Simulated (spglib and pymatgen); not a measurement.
## K$_{3}$FeO$_{4}$: one structure

```cif
data_Fe4K12O16
_chemical_formula_sum 'K12 Fe4 O16'
_space_group_name_H-M_alt 'Pnma'
_space_group_IT_number 62
_space_group_name_Hall '-P 2ac 2n'
_cell_length_a 7.62848
_cell_length_b 9.02635
_cell_length_c 7.77806
_cell_angle_alpha 90.000
_cell_angle_beta 90.000
_cell_angle_gamma 90.000
loop_
_atom_site_label
_atom_site_type_symbol
_atom_site_symmetry_multiplicity
_atom_site_Wyckoff_symbol
_atom_site_fract_x
_atom_site_fract_y
_atom_site_fract_z
_atom_site_occupancy
K1 K 8 d 0.03655 0.53558 0.28122 1
K2 K 4 c 0.16862 0.25000 0.05748 1
Fe1 Fe 4 c 0.22645 0.25000 0.50740 1
O1 O 4 c 0.21271 0.25000 0.72483 1
O2 O 4 c 0.02146 0.25000 0.42177 1
O3 O 8 d 0.31542 0.07904 0.45769 1
```

**Question.** List the strongest reflections for Cu Kα1 radiation (λ = 1.54056 Å).

**Answer.** Simulated powder pattern, Cu Kα1, λ = 1.54056 Å (kinematic, ideal powder, no thermal factors, no anomalous dispersion; the 30 strongest lines at most, above 1 %, up to 2θ = 90°):

| 2θ (°) | d (Å) | I/Imax (%) | hkl |
|---|---|---|---|
| 19.02 | 4.663 | 69 | (111) |
| 19.65 | 4.513 | 15 | (020) |
| 22.85 | 3.889 | 7.8 | (002) |
| 25.33 | 3.513 | 18 | (210) |
| 26.00 | 3.425 | 10 | (201) |
| 30.31 | 2.946 | 100 | (022) |
| 30.66 | 2.913 | 90 | (220) |
| 31.86 | 2.806 | 9.2 | (031) |
| 32.55 | 2.748 | 20 | (122) |
| 32.86 | 2.723 | 82 | (202) |
| 34.37 | 2.607 | 9.9 | (212) |
| 36.01 | 2.492 | 25 | (013) |
| 36.58 | 2.455 | 9.4 | (103) |
| 37.17 | 2.417 | 14 | (301) |
| 37.95 | 2.369 | 13 | (113) |
| 38.06 | 2.362 | 35 | (230) |
| 38.53 | 2.335 | 17 | (311) |
| 39.85 | 2.260 | 22 | (231) |
| 39.92 | 2.257 | 36 | (040) |
| 41.86 | 2.156 | 8.1 | (123) |
| 43.66 | 2.071 | 8.0 | (312) |
| 46.67 | 1.945 | 15 | (004) |
| 46.87 | 1.937 | 16 | (223) |
| 52.63 | 1.738 | 19 | (242)+(332) |
| 53.43 | 1.714 | 9.8 | (421)+(151) |
| 56.88 | 1.617 | 21 | (224) |
| 57.52 | 1.601 | 10 | (422)+(152) |
| 62.34 | 1.488 | 13 | (432) |
| 62.65 | 1.482 | 8.7 | (053) |
| 70.15 | 1.340 | 8.5 | (531) |

The structure is the DFT-relaxed one (GGA, GGA+U or r2SCAN) of Materials Project entry mp-28696. Worked out with spglib and pymatgen to 0.01 Å.
